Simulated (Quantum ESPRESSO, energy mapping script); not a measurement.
# CrGaO4: energy mapping under PBE+U (4 eV), QE, GBRV

Aim: the exchange couplings of CrGaO4 from the energies of a few collinear orders, and the ordering temperature that they give.

Method: PBE with U = 4 eV on Cr d, ortho-atomic projectors; plane waves, U on orthogonalised atomic orbitals unless named otherwise, collinear spin, no spin–orbit coupling, in Quantum ESPRESSO 7.5.

This is a report of a sequence of runs, with most program output left out.

## Step 1: The starting structure

Symmetry: Amm2, No. 38, orthorhombic system. Conventional cell: a = 2.966 Å, b = 6.518 Å, c = 6.324 Å, α = 90.00°, β = 90.00°, γ = 90.00°. Nearest to Cr lie 6 O at 1.86 to 1.93 Å. Ga has 6 O at 1.97 to 2.02 Å nearest. Nearest to O lie 1 Cr at 1.86 Å and 2 Ga at 1.97 Å. O has 2 Cr at 1.93 Å and 1 Ga at 2.02 Å nearest. O has 1 Cr at 1.87 Å and 2 Ga at 1.97 Å nearest. Farther neighbours and most contacts between anions are not listed.

The cell comes from a database of computed structures, and need not be the one that the compound takes in experiment.

A Hubbard U penalises fractional filling of the shell. It raises the cost of virtual hops to the neighbours, so couplings that rest on such hops usually weaken. These runs use Quantum ESPRESSO.

## Step 2: A first run with parallel moments

One run in the crystal's own cell, under PBE with U = 2.62 eV on Cr d, ortho-atomic projectors, Quantum ESPRESSO with GBRV potentials, shows which elements keep a moment. Transition or f elements with 0.3 μB or more enter the spin model; moments induced on other atoms do not.

pw.in reads:

```
&control
  calculation = 'scf'
  prefix = 'pw'
  outdir = './tmp/'
  pseudo_dir = './pseudo/'
  verbosity = 'low'
/
&system
  ibrav = 0
  nat = 6
  ntyp = 3
  ecutwfc = 45
  ecutrho = 360
  nbnd = 40
  occupations = 'smearing'
  smearing = 'fd'
  degauss = 0.00367493
  nspin = 2
  starting_magnetization(1) = 0.2143
/
&electrons
  conv_thr = 1.5e-08
  electron_maxstep = 120
  mixing_beta = 0.3
  mixing_mode = 'plain'
/
ATOMIC_SPECIES
  Cr 51.9961 Cr.upf
  Ga 69.7230 Ga.upf
  O 15.9990 O.upf
CELL_PARAMETERS angstrom
  2.96551976 0.00000000 0.00000000
  0.00000000 3.25902651 3.16175978
  0.00000000 -3.25902651 3.16175978
ATOMIC_POSITIONS crystal
  Cr 0.00000000 0.49841100 0.49841100
  Ga 0.50000000 0.99857350 0.99857350
  O 0.00000000 0.79310500 0.79310500
  O 0.50000000 0.30810900 0.68676200
  O 0.00000000 0.20290000 0.20290000
  O 0.50000000 0.68676200 0.30810900
K_POINTS automatic
  7 5 5 0 0 0
HUBBARD {ortho-atomic}
U Cr-3d 2.62
```

On the command line:

```console
$ OMP_NUM_THREADS=1 mpirun -n 4 pw.x -nk 4 -in pw.in > pw.out
```

Run time: 51 s. Hardware: 4 MPI ranks of Arm Neoverse V1, shared host; peak memory 0.55 GiB.

Spin moment in the sphere by atom:

```
atom  spin moment in the sphere (μB)
 Cr1                            1.54
 Ga2                            0.01
  O3                           -0.19
  O4                           -0.22
  O5                           -0.19
  O6                           -0.22
```

The run ends ferromagnetic; Cr carries the moments.

## Step 3: Run 1 (parallel; cell A, 12 atoms)

Each cell gets its own parallel run on the same mesh, so that most of the mesh error cancels in the differences.

The potential files are GBRV's for PBE; pw.x takes the functional from them.

pw.in reads:

```
&control
  calculation = 'scf'
  prefix = 'pw'
  outdir = './tmp/'
  pseudo_dir = './pseudo/'
  verbosity = 'low'
/
&system
  ibrav = 0
  nat = 12
  ntyp = 3
  ecutwfc = 45
  ecutrho = 360
  nbnd = 75
  occupations = 'smearing'
  smearing = 'fd'
  degauss = 0.00367493
  nspin = 2
  starting_magnetization(1) = 0.2143
/
&electrons
  conv_thr = 3.0e-08
  electron_maxstep = 120
  mixing_beta = 0.3
  mixing_mode = 'plain'
/
ATOMIC_SPECIES
  Cr 51.9961 Cr.upf
  Ga 69.7230 Ga.upf
  O 15.9990 O.upf
CELL_PARAMETERS angstrom
  2.96551976 3.25902651 -3.16175978
  2.96551976 -3.25902651 3.16175978
  -2.96551976 -3.25902651 -3.16175978
ATOMIC_POSITIONS crystal
  Cr 0.50158900 0.00000000 0.50158900
  Cr 0.00158900 0.50000000 0.50158900
  Ga 0.25142650 0.25000000 0.00142650
  Ga 0.75142650 0.75000000 0.00142650
  O 0.20689500 0.00000000 0.20689500
  O 0.70689500 0.50000000 0.20689500
  O 0.75256450 0.43932650 0.69189100
  O 0.25256450 0.93932650 0.69189100
  O 0.79710000 0.00000000 0.79710000
  O 0.29710000 0.50000000 0.79710000
  O 0.75256450 0.06067350 0.31323800
  O 0.25256450 0.56067350 0.31323800
K_POINTS automatic
  7 7 7 0 0 0
HUBBARD {ortho-atomic}
U Cr-3d 4
```

Elapsed: 9.4 min, on 4 MPI ranks; peak memory 1.4 GiB.

Spin moment in the sphere by atom:

```
atom  spin moment in the sphere (μB)
 Cr1                            1.79
 Cr2                            1.79
 Ga3                            0.01
 Ga4                            0.01
  O5                           -0.24
  O6                           -0.24
  O7                           -0.31
  O8                           -0.31
  O9                           -0.24
 O10                           -0.24
 O11                           -0.31
 O12                           -0.31
```

The run ends ferromagnetic.

## Step 4: Order 2: compensated +−, cell A of 12 atoms

This order reverses 2 of the 2 neighbours at 2.97 Å and 4 of the 4 neighbours at 4.54 Å, counted for an average magnetic atom.

pw.in: that of step 3 with these lines changed.

```diff
@@ -10,6 +10,6 @@
   nat = 12
-  ntyp = 3
+  ntyp = 4
   ecutwfc = 45
   ecutrho = 360
-  nbnd = 75
+  nbnd = 72
   occupations = 'smearing'
@@ -19,2 +19,3 @@
   starting_magnetization(1) = 0.2143
+  starting_magnetization(2) = -0.2143
 /
@@ -27,3 +28,4 @@
 ATOMIC_SPECIES
-  Cr 51.9961 Cr.upf
+  Cr1 51.9961 Cr.upf
+  Cr2 51.9961 Cr.upf
   Ga 69.7230 Ga.upf
@@ -35,4 +37,4 @@
 ATOMIC_POSITIONS crystal
-  Cr 0.50158900 0.00000000 0.50158900
-  Cr 0.00158900 0.50000000 0.50158900
+  Cr1 0.50158900 0.00000000 0.50158900
+  Cr2 0.00158900 0.50000000 0.50158900
   Ga 0.25142650 0.25000000 0.00142650
@@ -50,2 +52,3 @@
 HUBBARD {ortho-atomic}
-U Cr-3d 4
+U Cr1-3d 4
+U Cr2-3d 4
```

The job ended after 12 min (4 MPI ranks; peak memory 1.4 GiB; 46 min of CPU time).

Spin moment in the sphere by atom:

```
atom  spin moment in the sphere (μB)
 Cr1                            1.53
 Cr2                           -1.53
 Ga3                            0.00
 Ga4                            0.00
  O5                           -0.13
  O6                            0.13
  O7                            0.00
  O8                            0.00
  O9                           -0.12
 O10                            0.12
 O11                            0.00
 O12                            0.00
```

The run ends antiferromagnetic, 197.16 meV a magnetic atom above the parallel order of its cell (energies taken at zero occupation width, not the printed F).

## Step 5: Parallel start in cell B (12 atoms)

A new cell needs its own zero of energy.

This run holds the same structure in another cell (a 5.423 → 2.966 Å, b 5.423 → 6.324 Å, c 5.423 → 6.518 Å, α 106.1 → 90.0°, β 108.7 → 90.0°, γ 113.7 → 90.0°).

pw.in reads:

```
&control
  calculation = 'scf'
  prefix = 'pw'
  outdir = './tmp/'
  pseudo_dir = './pseudo/'
  verbosity = 'low'
/
&system
  ibrav = 0
  nat = 12
  ntyp = 3
  ecutwfc = 45
  ecutrho = 360
  nbnd = 75
  occupations = 'smearing'
  smearing = 'fd'
  degauss = 0.00367493
  nspin = 2
  starting_magnetization(1) = 0.2143
/
&electrons
  conv_thr = 3.0e-08
  electron_maxstep = 120
  mixing_beta = 0.3
  mixing_mode = 'plain'
/
ATOMIC_SPECIES
  Cr 51.9961 Cr.upf
  Ga 69.7230 Ga.upf
  O 15.9990 O.upf
CELL_PARAMETERS angstrom
  -2.96551976 0.00000000 0.00000000
  0.00000000 0.00000000 6.32351956
  0.00000000 6.51805302 0.00000000
ATOMIC_POSITIONS crystal
  Cr 0.00000000 0.49841100 0.00000000
  Cr 0.00000000 0.99841100 0.50000000
  Ga 0.50000000 0.99857350 0.00000000
  Ga 0.50000000 0.49857350 0.50000000
  O 0.00000000 0.79310500 0.00000000
  O 0.00000000 0.29310500 0.50000000
  O 0.50000000 0.49743550 0.81067350
  O 0.50000000 0.99743550 0.31067350
  O 0.00000000 0.20290000 0.00000000
  O 0.00000000 0.70290000 0.50000000
  O 0.50000000 0.49743550 0.18932650
  O 0.50000000 0.99743550 0.68932650
K_POINTS automatic
  9 5 5 0 0 0
HUBBARD {ortho-atomic}
U Cr-3d 4
```

Run time: 6.4 min. Hardware: 4 MPI ranks; peak memory 1.2 GiB.

The run ends ferromagnetic. For each magnetic atom its energy differs from the parallel run of the first cell by 0.04 meV, an error that one common reference would have brought in.

## Step 6: Compensated +− start in cell B (12 atoms)

This order reverses 0 of the 2 neighbours at 2.97 Å and 4 of the 4 neighbours at 4.54 Å, counted for an average magnetic atom.

pw.in: that of step 5 with these lines changed.

```diff
@@ -10,6 +10,6 @@
   nat = 12
-  ntyp = 3
+  ntyp = 4
   ecutwfc = 45
   ecutrho = 360
-  nbnd = 75
+  nbnd = 72
   occupations = 'smearing'
@@ -19,2 +19,3 @@
   starting_magnetization(1) = 0.2143
+  starting_magnetization(2) = -0.2143
 /
@@ -27,3 +28,4 @@
 ATOMIC_SPECIES
-  Cr 51.9961 Cr.upf
+  Cr1 51.9961 Cr.upf
+  Cr2 51.9961 Cr.upf
   Ga 69.7230 Ga.upf
@@ -35,4 +37,4 @@
 ATOMIC_POSITIONS crystal
-  Cr 0.00000000 0.49841100 0.00000000
-  Cr 0.00000000 0.99841100 0.50000000
+  Cr1 0.00000000 0.49841100 0.00000000
+  Cr2 0.00000000 0.99841100 0.50000000
   Ga 0.50000000 0.99857350 0.00000000
@@ -50,2 +52,3 @@
 HUBBARD {ortho-atomic}
-U Cr-3d 4
+U Cr1-3d 4
+U Cr2-3d 4
```

Run time: 6.2 min. Hardware: 4 MPI ranks; peak memory 1.2 GiB.

The run ends antiferromagnetic, 73.31 meV a magnetic atom above the parallel order of its cell (energies taken at zero occupation width, not the printed F).

## Step 7: Run 5 (parallel; cell C, 12 atoms)

This run holds the same structure in another cell (b 6.324 → 4.541 Å, c 6.518 → 9.081 Å, α 90.0 → 91.7°).

pw.in reads:

```
&control
  calculation = 'scf'
  prefix = 'pw'
  outdir = './tmp/'
  pseudo_dir = './pseudo/'
  verbosity = 'low'
/
&system
  ibrav = 0
  nat = 12
  ntyp = 3
  ecutwfc = 45
  ecutrho = 360
  nbnd = 75
  occupations = 'smearing'
  smearing = 'fd'
  degauss = 0.00367493
  nspin = 2
  starting_magnetization(1) = 0.2143
/
&electrons
  conv_thr = 3.0e-08
  electron_maxstep = 120
  mixing_beta = 0.3
  mixing_mode = 'plain'
/
ATOMIC_SPECIES
  Cr 51.9961 Cr.upf
  Ga 69.7230 Ga.upf
  O 15.9990 O.upf
CELL_PARAMETERS angstrom
  2.96551976 0.00000000 0.00000000
  0.00000000 3.25902651 3.16175978
  0.00000000 -6.51805302 6.32351956
ATOMIC_POSITIONS crystal
  Cr 0.00000000 0.49841100 0.24920550
  Cr 0.00000000 0.49841100 0.74920550
  Ga 0.50000000 0.99857350 0.49928675
  Ga 0.50000000 0.99857350 0.99928675
  O 0.00000000 0.79310500 0.39655250
  O 0.00000000 0.79310500 0.89655250
  O 0.50000000 0.30810900 0.34338100
  O 0.50000000 0.30810900 0.84338100
  O 0.00000000 0.20290000 0.10145000
  O 0.00000000 0.20290000 0.60145000
  O 0.50000000 0.68676200 0.15405450
  O 0.50000000 0.68676200 0.65405450
K_POINTS automatic
  9 6 3 0 0 0
HUBBARD {ortho-atomic}
U Cr-3d 4
```

Wall time 8 min (4 MPI ranks); peak memory 1.3 GiB; 32 min of CPU time.

The run ends ferromagnetic. For each magnetic atom its energy differs from the parallel run of the first cell by -1.35 meV, an error that one common reference would have brought in.

## Step 8: Compensated +− start in cell C (12 atoms)

This order reverses 0 of the 2 neighbours at 2.97 Å and 2 of the 4 neighbours at 4.54 Å, counted for an average magnetic atom.

pw.in: that of step 7 with these lines changed.

```diff
@@ -10,6 +10,6 @@
   nat = 12
-  ntyp = 3
+  ntyp = 4
   ecutwfc = 45
   ecutrho = 360
-  nbnd = 75
+  nbnd = 72
   occupations = 'smearing'
@@ -19,2 +19,3 @@
   starting_magnetization(1) = 0.2143
+  starting_magnetization(2) = -0.2143
 /
@@ -27,3 +28,4 @@
 ATOMIC_SPECIES
-  Cr 51.9961 Cr.upf
+  Cr1 51.9961 Cr.upf
+  Cr2 51.9961 Cr.upf
   Ga 69.7230 Ga.upf
@@ -35,4 +37,4 @@
 ATOMIC_POSITIONS crystal
-  Cr 0.00000000 0.49841100 0.24920550
-  Cr 0.00000000 0.49841100 0.74920550
+  Cr1 0.00000000 0.49841100 0.24920550
+  Cr2 0.00000000 0.49841100 0.74920550
   Ga 0.50000000 0.99857350 0.49928675
@@ -50,2 +52,3 @@
 HUBBARD {ortho-atomic}
-U Cr-3d 4
+U Cr1-3d 4
+U Cr2-3d 4
```

Elapsed: 7.3 min, on 4 MPI ranks; peak memory 1.3 GiB.

The run ends antiferromagnetic, 50.76 meV a magnetic atom above the parallel order of its cell (energies taken at zero occupation width, not the printed F).

## Step 9: Mapping onto a Heisenberg model

Each energy difference is a sum of couplings weighted by the pairs that the order reverses. A few near shells are fitted to the differences by least squares. Energies are those extrapolated to zero occupation width, not the free energies F.

Energies from the parallel order of the same cell:

```
                   order  atoms  energy (meV a magnetic atom)  moments (μB)  moments kept as typed  opposed neighbours at 2.97, 4.54 Å
      parallel in cell A     12                          0.00          1.79                    yes                                0, 0
compensated +− in cell A     12                        197.16          1.53                    yes                                2, 4
      parallel in cell B     12                          0.00          1.79                    yes                                0, 0
compensated +− in cell B     12                         73.31          1.74                    yes                                0, 4
      parallel in cell C     12                          0.00          1.79                    yes                                0, 0
compensated +− in cell C     12                         50.76          1.78                    yes                                0, 2
```

The Heisenberg fit (each pair counts twice, positive J is ferromagnetic):

```
 pair  distance (Å)  neighbours  J (meV)
Cr–Cr          2.97           2     29.6
Cr–Cr          4.54           4     9.87
```

These orders cannot tell some unfitted shells from fitted ones: the value at 2.97 Å holds J(2.97) − 4 J(5.42) and the value at 4.54 Å holds J(4.54) + 2 J(5.42) + 2 J(7.47); other unfitted shells add to the values wholly or in part.

Adding the shell at 6.32 Å gives 31, 9.2 and 3.5 meV and a mean-field temperature of 817 K, an exact solve that tests nothing.

The script's first fit took in one more shell; these couplings, and the temperatures drawn from them, were computed anew from the same energies.

In mean field these couplings order at 763 K, at q = 0 (the pattern repeats with the chemical cell).

## Step 10: Monte Carlo

Mean field ignores fluctuations and overstates the ordering temperature, so the model is also sampled. The heat capacity peaks where order sets in.

Classical unit spins with these couplings on 6×6×6 copies of a cell that holds the lowest order (432 spins), heat-bath sweeps, cooled from random directions, 300 sweeps to settle and 900 measured at each temperature.

```
T (K)  order along the lowest pattern  net moment  heat capacity (k_B a spin)
 91.5                            0.94        0.94                        1.16
  170                            0.88        0.88                        1.05
  249                            0.81        0.81                        1.13
  328                            0.74        0.74                        1.35
  406                            0.64        0.64                        1.59
  485                            0.46        0.46                        1.74
  524                            0.34        0.34                        1.99
  603                            0.16        0.16                        0.67
  682                            0.11        0.11                        0.50
  760                            0.10        0.10                        0.38
  839                            0.09        0.09                        0.34
```

The smoothed heat capacity peaks at 493 K.

## Step 11: What came out

| Property | Result |
| --- | --- |
| lowest order tried | parallel |
| largest fitted value (a combination of shells), Cr–Cr at 2.97 Å | 29.6 meV |
| ordering temperature, mean field | 763 K |
| heat-capacity peak, Monte Carlo | 493 K |

**Reading.** Of the orders tried, CrGaO4 prefers parallel moments under PBE+U (4 eV), QE, GBRV, and the heat capacity of the fitted model peaks near 493 K (Monte Carlo, classical spins). Orders that were not tried, spirals among them, may lie lower. The largest fitted value is 30 meV, at 2.97 Å. It is a combination of shells that these orders cannot split, so neither its size nor its sign can be laid on that pair alone. The orders also reverse pairs at 5.42 Å, which are not fitted, so the fitted values hold their part too. No fitted order reverses the pairs at 5.93 Å, so their coupling is unknown and is set to zero in the model. With 3 differences for 2 couplings the fit misses by 11 meV at most, which is not small: farther shells, terms beyond the Heisenberg form or the mesh can cause that. Taking in the shell at 6.32 Å as well gives 31, 9.2 and 3.5 meV and a mean-field temperature of 817 K. The shorter fit, which has an equation to spare, is the one used. In the fitted orders moments change by up to 15 % against the parallel run of the same cell, so the mapping is rough. Every order is gapless on its mesh at this level. In a metal exchange reaches farther, and a short model of fixed moments is less apt; where the compound is in fact an insulator, these couplings come from a wrongly metallic state. Monte Carlo puts the peak at 0.65 of the mean-field temperature, since mean field leaves out fluctuations. In tests on simple cubic and body-centred models such peaks lay 5 to 6 % under the bulk value.

[Logs and program files are shortened in this print: banners, set-up blocks, solver, clock and traceback lines can be left out without a mark of their own.]

[Logs are printed without paths, hosts, clocks, repeated set-up lines and the standing remarks that a program may print on its own settings, such as how far it seeks lower states.]

[Hosts, paths, dates, database ids (printed as entryN), source tags and the programs' standing remarks are cut or masked in the printed files.]

[Where a cell is said to come from a database of computed structures, the database is the Materials Project.]
